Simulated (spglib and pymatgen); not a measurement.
This cell was written in a non-standard basis with a shifted origin.

```yaml
crystal:
  lattice:
    - [2.00538, 5.26609, 0.97156]
    - [-1.91635, -0.75883, -8.86622]
    - [-1.48234, -1.15479, 9.76459]
  atoms:
    - { symbol: K, position: [0.12827, 0.99381, 0.31344] }
    - { symbol: Na, position: [0.65617, 0.03001, 0.84134] }
    - { symbol: Nb, position: [0.89887, 0.52301, 0.58404] }
    - { symbol: Nb, position: [0.39387, 0.51201, 0.07904] }
    - { symbol: O, position: [0.33297, 0.93001, 0.51814] }
    - { symbol: O, position: [0.08977, 0.94471, 0.77494] }
    - { symbol: O, position: [0.84347, 0.95011, 0.02864] }
    - { symbol: O, position: [0.34857, 0.95821, 0.03374] }
    - { symbol: O, position: [0.59657, 0.94821, 0.28174] }
    - { symbol: O, position: [0.83767, 0.93571, 0.52284] }
```

Problem. Reduce this cell to its standard setting and name the space group.

Solution. Monoclinic, point group m, Pearson symbol mP10; the primitive cell holds 10 atoms. Sites, in one of the equivalent choices of origin:

Space group Pm (No. 6); a = 4.0838 Å, b = 4.0025 Å, c = 8.1627 Å, α = 90.00°, β = 90.39°, γ = 90.00°

```tsv
atom	site	symmetry	x	y	z
K	1b	m	0.4863	0.5000	0.7563
Na	1b	m	0.5059	0.5000	0.2480
Nb	1a	m	0.9993	0.0000	0.0037
Nb	1a	m	0.9983	0.0000	0.4977
O	1b	m	0.9604	0.5000	0.5152
O	1b	m	0.9595	0.5000	0.0248
O	1a	m	0.9685	0.0000	0.7702
O	1a	m	0.9584	0.0000	0.2669
O	1a	m	0.4625	0.0000	0.5122
O	1a	m	0.4632	0.0000	0.0238
```

The structure is the DFT-relaxed one (GGA, GGA+U or r2SCAN) of Materials Project entry mp-1223364. Worked out with spglib and pymatgen to 0.01 Å.
